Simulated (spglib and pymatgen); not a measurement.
La2Cu2I structure problem

La2Cu2I: hexagonal, a = 4.2951 Å, b = 4.2951 Å, c = 17.3346 Å, α = 90.00°, β = 90.00°, γ = 120.00°.

Question: Give the spacings of the planes (1 1 -2) and (3 3 -1) and the angle between them.

Answer: d(1 1 -2) = 2.085 Å, d(3 3 -1) = 0.715 Å, angle between normals 11.6°; both lie in the zone [1 -1 0].

Question: Give the spacings of the planes (232) and (2 0 -1) and the angle between them.

Answer: d(232) = 0.849 Å, d(2 0 -1) = 1.849 Å, angle between normals 38.4°; both lie in the zone [-1 2 -2].

Question: Compute d for (2 -1 0) and (213) and their interplanar angle.

Answer: d(2 -1 0) = 2.148 Å, d(213) = 1.366 Å, angle between normals 50.5°; both lie in the zone [-3 -6 4].

Structure: Materials Project mp-1207039, relaxed with DFT. By spglib and pymatgen, symprec 0.01 Å.
